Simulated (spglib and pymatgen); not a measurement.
Film: Rb3Sb2Br9, P-3m1 (No. 164), a = b = 7.8529 Å, c = 9.7045 Å, α = β = 90.00°, γ = 120.00°.

Substrate: GaN, P6₃mc (No. 186), a = b = 3.1889 Å, c = 5.1924 Å, α = β = 90.00°, γ = 120.00°; face (001).

Task: Find a small coincidence cell for low-index faces of Rb3Sb2Br9 on GaN (001), and its misfit.

Result: One answer among several that fit: lattice matching after Zur and McGill, cells up to 250 Å², about 3 % in length and 1 % in angle, strain as put on the film; geometry alone, chemistry at the interface ignored.

```csv
film face,film meshes,substrate meshes,area (Å²),side 1 (Å),side 2 (Å),angle (°),strain 1 (%),strain 2 (%)
(001),3,19,167.3,13.90,13.90,60.0,+2.2,+2.2
(100),none,–,–,–,–,–,–,–
(110),none,–,–,–,–,–,–,–
(012),none,–,–,–,–,–,–,–
```

GaN: Coordinates from mp-804 of the Materials Project (computed, not measured).

Structure: Materials Project mp-28222, relaxed with DFT. Worked out with spglib and pymatgen to 0.01 Å.
